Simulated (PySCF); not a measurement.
Stepwise substitution at one centre (Sn Br-C2H5). All species are isolated molecules in the gas phase. One relaxed conformer stands for each flexible species; it need not be the lowest. Strings in code marks are SMILES.

All values below come from PBE-D3(BJ)/def2-TZVP // B3LYP-D3(BJ)/def2-SVP (PySCF). All candidates: neutral, multiplicity 1. 

LUMO: -4.58 eV
HOMO–LUMO gap: 3.03 eV
HOMO: -7.61 eV

Question: Identify which member has these values.
A) `C[CH2][Sn]([Br])([Br])[Br]` (C–C–Sn–Br torsion 60°)
B) `C[CH2][Sn]([CH2]C)([CH2]C)[CH2]C`
C) `[Br][Sn]([Br])([Br])[Br]`
D) `C[CH2][Sn]([Br])([Br])[CH2]C` (C–C–Sn–Br torsion 165°, Br–Sn–C–C torsion -58°)

Answer: C, `[Br][Sn]([Br])([Br])[Br]`. The others give `C[CH2][Sn]([Br])([Br])[CH2]C` (C–C–Sn–Br torsion 165°, Br–Sn–C–C torsion -58°): -2.25 eV, 4.28 eV, -6.53 eV; `C[CH2][Sn]([CH2]C)([CH2]C)[CH2]C`: -0.27 eV, 5.56 eV, -5.83 eV; `C[CH2][Sn]([Br])([Br])[Br]` (C–C–Sn–Br torsion 60°): -3.48 eV, 3.65 eV, -7.13 eV
